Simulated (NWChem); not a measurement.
```tsv
	SMILES	formula	geometry optimised at
A	[CH3][Al]([OH])[Br]	CH4AlBrO	PBE0/def2-SVP
B	O=C1C=CSC1	C4H4OS	PBE-D3(BJ)/def2-SVP
C	[Cl][Bi]([OH])[Cl]	BiHOCl2	PBE0/def2-SVP
D	[OH][Cd][SeH]	CdH2SeO	PBE0/def2-SVP
```

Question: Rank by dipole moment, lowest first, as NWChem gives it at M06-L/def2-SVP; def2 core potentials past Kr. Flexible species stand in one conformer each, which need not be the lowest.

Answer: A (0.79 D), D (1.44 D), B (2.46 D), C (3.16 D)
